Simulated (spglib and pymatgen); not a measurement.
Space group Ibam (No. 72); a = 10.2715 Å, b = 11.8852 Å, c = 6.3219 Å, α = β = γ = 90.00°

```tsv
atom	site	symmetry	x	y	z
Sm	8j	..m	0.2295	0.3692	0.0000
Ge	4b	222	0.0000	0.5000	0.2500
Ge	8g	.2.	0.0000	0.2279	0.2500
Ge	8j	..m	0.1549	0.1049	0.0000
Pt	4a	222	0.0000	0.0000	0.2500
Pt	8j	..m	0.3888	0.1387	0.0000
```

**Question.** Expand the sites to the full conventional cell.

**Answer.** 40 atoms, in fractional coordinates:

| atom | x | y | z |
|---|---|---|---|
| Sm | 0.2295 | 0.3692 | 0.0000 |
| Sm | 0.2295 | 0.6308 | 0.5000 |
| Sm | 0.2705 | 0.1308 | 0.5000 |
| Sm | 0.2705 | 0.8692 | 0.0000 |
| Sm | 0.7295 | 0.1308 | 0.0000 |
| Sm | 0.7295 | 0.8692 | 0.5000 |
| Sm | 0.7705 | 0.3692 | 0.5000 |
| Sm | 0.7705 | 0.6308 | 0.0000 |
| Ge | 0.0000 | 0.5000 | 0.2500 |
| Ge | 0.0000 | 0.5000 | 0.7500 |
| Ge | 0.5000 | 0.0000 | 0.2500 |
| Ge | 0.5000 | 0.0000 | 0.7500 |
| Ge | 0.0000 | 0.2279 | 0.2500 |
| Ge | 0.0000 | 0.2279 | 0.7500 |
| Ge | 0.0000 | 0.7721 | 0.2500 |
| Ge | 0.0000 | 0.7721 | 0.7500 |
| Ge | 0.5000 | 0.2721 | 0.2500 |
| Ge | 0.5000 | 0.2721 | 0.7500 |
| Ge | 0.5000 | 0.7279 | 0.2500 |
| Ge | 0.5000 | 0.7279 | 0.7500 |
| Ge | 0.1549 | 0.1049 | 0.0000 |
| Ge | 0.1549 | 0.8951 | 0.5000 |
| Ge | 0.3451 | 0.3951 | 0.5000 |
| Ge | 0.3451 | 0.6049 | 0.0000 |
| Ge | 0.6549 | 0.3951 | 0.0000 |
| Ge | 0.6549 | 0.6049 | 0.5000 |
| Ge | 0.8451 | 0.1049 | 0.5000 |
| Ge | 0.8451 | 0.8951 | 0.0000 |
| Pt | 0.0000 | 0.0000 | 0.2500 |
| Pt | 0.0000 | 0.0000 | 0.7500 |
| Pt | 0.5000 | 0.5000 | 0.2500 |
| Pt | 0.5000 | 0.5000 | 0.7500 |
| Pt | 0.1112 | 0.3613 | 0.5000 |
| Pt | 0.1112 | 0.6387 | 0.0000 |
| Pt | 0.3888 | 0.1387 | 0.0000 |
| Pt | 0.3888 | 0.8613 | 0.5000 |
| Pt | 0.6112 | 0.1387 | 0.5000 |
| Pt | 0.6112 | 0.8613 | 0.0000 |
| Pt | 0.8888 | 0.3613 | 0.0000 |
| Pt | 0.8888 | 0.6387 | 0.5000 |

The structure is the DFT-relaxed one (GGA, GGA+U or r2SCAN) of Materials Project entry mp-1188952. (spglib and pymatgen; tolerance 0.01 Å.)
